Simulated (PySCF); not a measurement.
Gas-phase reaction: 3 ethylsilane ⇌ 3 SiH₃ + 3 H + 2 C₃H₆ (cyclic)

Method: PySCF energies plus ideal-gas RRHO corrections (1 bar). † marks an energy on the PBE0/def2-TZVP geometry and frequencies; other levels use their own. CCSD(T) freezes the core. Open shells (unrestricted): SiH₃ (multiplicity 2), H (multiplicity 2); the rest are closed-shell singlets. CCSD(T) isn't extrapolated to the basis-set limit.

ωB97M-V/def2-TZVP† gives ΔH°(298 K) = 1462 kJ.

**Question.** What do PBE0/def2-TZVP, ωB97X-V/def2-TZVP†, CCSD(T)/def2-TZVPP† give?

**Answer.** PBE0/def2-TZVP: 1386 kJ; ωB97X-V/def2-TZVP†: 1454 kJ; CCSD(T)/def2-TZVPP†: 1438 kJ. For scale, ΔH°(298 K) is 1462 kJ at this level, 1454 kJ at ωB97X-V/def2-TZVP†, and runs from 1158 to 1530 kJ over the 20 levels computed.
